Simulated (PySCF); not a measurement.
Gas-phase reaction: TiCl4.H2O + 3 O = TiCl4 + 2 HO2

Energies from PySCF, thermal terms from the rigid-rotor harmonic-oscillator model, ideal gas at 1 bar. † marks an energy on the PBE0/def2-TZVP geometry and frequencies; other levels use their own. 6-31G* has spherical d functions here. Open shells (unrestricted): O (multiplicity 3), HO2 (multiplicity 2); the rest are closed-shell singlets. Spin-orbit splitting is ignored; it lowers the true energy and changes the entropy of O. Adducts (TiCl4.H2O) have no counterpoise correction, and HF, PBE, BLYP, B3LYP and PBE0 lack dispersion. TiCl4.H2O: computed as isolated molecules; such fragments, hydroxides, amides, oligomers or adducts are transient or little studied in the gas.

PBE0/def2-QZVP† gives ΔH°(298 K) = -491 kJ.

What do HF/6-31G*, PBE/def2-TZVP†, M06-2X/def2-TZVP† give?

HF/6-31G*: 121 kJ; PBE/def2-TZVP†: -619 kJ; M06-2X/def2-TZVP†: -447 kJ. For scale, ΔH°(298 K) is -491 kJ at this level, -473 kJ at ωB97M-V/def2-TZVP†, and runs from -1322 to 121 kJ over the 19 levels computed.
